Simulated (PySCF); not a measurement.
Gas-phase reaction: MoO3 + 2 ClO → MoO2Cl2 + O3

Method: PySCF energies (xtb for GFN2) plus ideal-gas RRHO corrections (1 bar). S°(298 K) at PBE0/def2-TZVP differs from the NASA 1993 table for MoO3 (+7 J/mol/K); whether the harmonic model or the table's entry is off was not settled. † marks an energy on the PBE0/def2-TZVP geometry and frequencies; other levels use their own. Open shells (unrestricted): ClO (multiplicity 2, electronic degeneracy 4); the rest are closed-shell singlets. GFN2 has no spin-polarisation term. Spin-orbit splitting is ignored; it lowers the true energy and changes the entropy of ClO. B3LYP is the form with VWN-RPA correlation. Mo: scalar-relativistic def2 core potential, no spin-orbit coupling. The harmonic model lacks anharmonicity and excited electronic states, which grow with temperature; levels with a mode under 35 cm⁻¹ are left out. Strong static correlation: MoO3, O3. Soft modes under 120 cm⁻¹ make the harmonic entropy rough for MoO2Cl2.

ΔH° and ΔS° at 298 K: B3LYP/def2-TZVP† -292 kJ, -161 J/K; BLYP/def2-TZVP† -303 kJ, -161 J/K; GFN2-xTB -511 kJ, -158 J/K.

Question: With the heat capacities included, give log10 K (1 bar) at 500, 1400, 1600, 2000, 2500 K from B3LYP/def2-TZVP†, BLYP/def2-TZVP†, GFN2-xTB.

Answer: 
| T (K) | B3LYP/def2-TZVP† | BLYP/def2-TZVP† | GFN2-xTB |
|---|---|---|---|
| 500 | 22.1 | 23.2 | 45.2 |
| 1400 | 2.6 | 3.0 | 11.0 |
| 1600 | 1.3 | 1.6 | 8.6 |
| 2000 | -0.6 | -0.3 | 5.3 |
| 2500 | -2.1 | -1.8 | 2.7 |
